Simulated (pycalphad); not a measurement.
**Effect of Al content in Li-Al**

CALPHAD calculation (pycalphad, COST 507 light-alloy database (1999)), 1 atm. The database dates from 1999; later assessments differ in places, in temperatures and in the compounds included. Amounts are mole fractions of atoms.

```tsv
alloy	liquidus (K)	first solid	solidus (K)	phases at 340 K
Li-0.349Al (wt.%)	453	bcc	448	bcc 1.00, AL4LI9 under 0.01
Li-0.6962Al (wt.%)	453	bcc	448	bcc 0.99, AL4LI9 0.01
Li-1.385Al (wt.%)	452	bcc	448	bcc 0.99, AL4LI9 0.01
Li-2.067Al (wt.%)	451	bcc	448	bcc 0.98, AL4LI9 0.02
Li-2.742Al (wt.%)	450	bcc	448	bcc 0.98, AL4LI9 0.02
Li-4.072Al (wt.%)	448	bcc	448	bcc 0.97, AL4LI9 0.03
```

Database names, with the compositions (at.%) that they take in these runs: AL4LI9: Li 69 Al 31.
